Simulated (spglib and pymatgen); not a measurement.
Space group R-3, hexagonal axes (No. 148); a = b = 5.2718 Å, c = 14.0996 Å, α = β = 90.00°, γ = 120.00°

| atom | site | symmetry | x | y | z |
|---|---|---|---|---|---|
| Mg | 6c | 3. | 0.0000 | 0.0000 | 0.3565 |
| Sn | 6c | 3. | 0.0000 | 0.0000 | 0.1475 |
| O | 18f | 1 | 0.3029 | 0.0052 | 0.2489 |

Q: List the strongest reflections for Co Kα radiation (λ = 1.79026 Å).

A: Simulated powder pattern, Co Kα, λ = 1.79026 Å (kinematic, ideal powder, no thermal factors, no anomalous dispersion; the 30 strongest lines at most, above 1 %, up to 2θ = 90°):

| 2θ (°) | d (Å) | I/Imax (%) | hkl |
|---|---|---|---|
| 21.96 | 4.700 | 73 | (0003) |
| 23.79 | 4.343 | 72 | (1 0 -1 1) |
| 27.02 | 3.832 | 36 | (0 1 -1 2) |
| 37.43 | 2.790 | 100 | (1 0 -1 4) |
| 39.70 | 2.636 | 91 | (1 1 -2 0) |
| 44.78 | 2.350 | 4.8 | (0006) |
| 45.83 | 2.299 | 77 | (2 -1 -1 3)+(1 1 -2 3) |
| 46.81 | 2.253 | 11 | (0 2 -2 1) |
| 48.68 | 2.172 | 3.0 | (2 0 -2 2) |
| 55.70 | 1.916 | 41 | (0 2 -2 4) |
| 58.12 | 1.843 | 17 | (1 0 -1 7) |
| 61.37 | 1.754 | 56 | (2 -1 -1 6)+(1 1 -2 6) |
| 63.01 | 1.713 | 11 | (3 -1 -2 1)+(2 1 -3 1) |
| 64.56 | 1.676 | 3.7 | (3 -2 -1 2)+(1 2 -3 2) |
| 65.97 | 1.644 | 7.1 | (0 1 -1 8) |
| 70.56 | 1.550 | 38 | (3 -1 -2 4)+(2 1 -3 4) |
| 72.06 | 1.522 | 35 | (3 0 -3 0) |
| 72.69 | 1.510 | 9.3 | (0 2 -2 7) |
| 76.38 | 1.448 | 15 | (3 0 -3 3)+(0 3 -3 3) |
| 79.83 | 1.395 | 2.8 | (2 0 -2 8) |
| 83.28 | 1.347 | 16 | (1 0 -1 10) |
| 83.31 | 1.347 | 5.3 | (1 1 -2 9)+(2 -1 -1 9) |
| 85.56 | 1.318 | 12 | (2 2 -4 0) |
| 86.17 | 1.310 | 12 | (2 1 -3 7)+(3 -1 -2 7) |
| 88.98 | 1.277 | 7.2 | (3 0 -3 6)+(0 3 -3 6) |
| 89.72 | 1.269 | 11 | (2 2 -4 3)+(4 -2 -2 3) |

The structure is the DFT-relaxed one (GGA, GGA+U or r2SCAN) of Materials Project entry mp-1176491. By spglib and pymatgen, symprec 0.01 Å.
